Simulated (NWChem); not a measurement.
System meant: CH5NSi2; SMILES [SiH2]1N=C[SiH2]1

The following NWChem deck was run.

```
start job
memory heap 200 mb stack 900 mb global 1100 mb
geometry units angstroms noautoz
  C      1.350857    -0.395166     0.000000
  N      1.203399     0.882727     0.000000
  Si    -0.592236     1.086209     0.000000
  Si    -0.378908    -1.248440     0.000000
  H      2.369897    -0.831693     0.000000
  H     -1.084403     1.804354     1.213426
  H     -1.084403     1.804354    -1.213426
  H     -0.703657    -2.065057     1.212411
  H     -0.703657    -2.065057    -1.212411
end
basis spherical
  * library def2-svp
end
dft
  xc pbe0
  iterations 4
  mulliken
end
task dft energy
```

End of the output:

```
    Atom       Charge   Shell Charges
 -----------   ------   -------------------------------------------------------
    1 C    6     6.11   1.97  0.65  0.36  1.79  1.22  0.12
    2 N    7     7.24   1.97  0.84  0.53  2.15  1.70  0.04
    3 Si  14    13.63   2.00  1.94  0.70  0.37  5.82  1.30  1.20  0.32
    4 Si  14    13.72   2.00  1.94  0.70  0.37  5.82  1.33  1.31  0.25
    5 H    1     0.99   0.64  0.28  0.07
    6 H    1     1.08   0.64  0.42  0.03
    7 H    1     1.08   0.64  0.42  0.03
    8 H    1     1.08   0.63  0.42  0.03
    9 H    1     1.08   0.63  0.42  0.03

 center of mass
 --------------
 x =   0.03018967 y =   0.03019704 z =   0.00000000

 moments of inertia (a.u.)
 ------------------
         396.959238791101           0.000000000000           0.000000000000
           0.000000000000         252.491138314272           0.000000000000
           0.000000000000           0.000000000000         607.092313113840

     Multipole analysis of the density
     ---------------------------------

     L   x y z        total         alpha         beta         nuclear
     -   - - -        -----         -----         ----         -------
     0   0 0 0     -0.000000    -23.000000    -23.000000     46.000000

     1   1 0 0     -0.445855     -0.222927     -0.222927     -0.000000
     1   0 1 0     -0.546836     -0.273418     -0.273418     -0.000000
     1   0 0 1     -0.000000     -0.000000     -0.000000      0.000000

     2   2 0 0    -29.933076    -80.924084    -80.924084    131.915093
     2   1 1 0     -2.545607      1.390726      1.390726     -5.327059
     2   1 0 1      0.000000      0.000000      0.000000      0.000000
     2   0 2 0    -30.481017   -123.124530   -123.124530    215.768042
     2   0 1 1     -0.000000     -0.000000     -0.000000      0.000000
     2   0 0 2    -30.223935    -25.619264    -25.619264     21.014593

 ------------------------------------------------------------------------
 dft energy failed                                                                                  0
 ------------------------------------------------------------------------
 ------------------------------------------------------------------------
  current input line :
    22: task dft energy
 ------------------------------------------------------------------------
 ------------------------------------------------------------------------
 This type of error is most commonly associated with calculations not reaching convergence criteria
 ------------------------------------------------------------------------
 For more information see the NWChem manual at https://nwchemgit.github.io

0:dft energy failed:Received an Error in Communication
```

### Question
Find the fault in this run and fix the input.

### Answer
The run did not converge; its last values are not results. Cause: the SCF was allowed too few iterations. This input runs:
```
start job
memory heap 200 mb stack 900 mb global 1100 mb
geometry units angstroms noautoz
  C      1.350857    -0.395166     0.000000
  N      1.203399     0.882727     0.000000
  Si    -0.592236     1.086209     0.000000
  Si    -0.378908    -1.248440     0.000000
  H      2.369897    -0.831693     0.000000
  H     -1.084403     1.804354     1.213426
  H     -1.084403     1.804354    -1.213426
  H     -0.703657    -2.065057     1.212411
  H     -0.703657    -2.065057    -1.212411
end
basis spherical
  * library def2-svp
end
dft
  xc pbe0
  iterations 150
  mulliken
end
task dft energy
```
It converges to -674.19072 Ha (PBE0/def2-SVP).
